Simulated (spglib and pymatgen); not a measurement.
**ScAgSe$_{2}$: a form to analyse**

```yaml
crystal:
  lattice:
    - [3.99574, 0.00000, 0.00000]
    - [0.00000, 6.78147, 0.00000]
    - [0.00000, 0.00000, 13.21756]
  atoms:
    - { symbol: Sc, position: [0.27564, 0.71778, 0.63040] }
    - { symbol: Sc, position: [0.22436, 0.28222, 0.13040] }
    - { symbol: Sc, position: [0.77564, 0.78222, 0.36960] }
    - { symbol: Sc, position: [0.72436, 0.21778, 0.86960] }
    - { symbol: Ag, position: [0.51540, 0.71272, 0.88068] }
    - { symbol: Ag, position: [0.98460, 0.28728, 0.38068] }
    - { symbol: Ag, position: [0.01540, 0.78728, 0.11932] }
    - { symbol: Ag, position: [0.48460, 0.21272, 0.61932] }
    - { symbol: Se, position: [0.77665, 0.92210, 0.72551] }
    - { symbol: Se, position: [0.72335, 0.07790, 0.22551] }
    - { symbol: Se, position: [0.27665, 0.57790, 0.27449] }
    - { symbol: Se, position: [0.22335, 0.42210, 0.77449] }
    - { symbol: Se, position: [0.77102, 0.52893, 0.53041] }
    - { symbol: Se, position: [0.72898, 0.47107, 0.03041] }
    - { symbol: Se, position: [0.27102, 0.97107, 0.46959] }
    - { symbol: Se, position: [0.22898, 0.02893, 0.96959] }
```

Problem. Give the reciprocal lattice vectors (with 2π) and the volume of the Brillouin zone.

Solution. rows in 1/Å:
```
1.5725  0.0000  0.0000
0.0000  0.9265  0.0000
0.0000  0.0000  0.4754
```

Zone volume 0.6926 Å⁻³.

Problem. Reduce the Γ-centred 6×4×2 Monkhorst–Pack mesh by symmetry and time reversal: how many points are left?

Solution. 24 of 48.

Structure: Materials Project mp-1105973, relaxed with DFT. By spglib and pymatgen, symprec 0.01 Å.
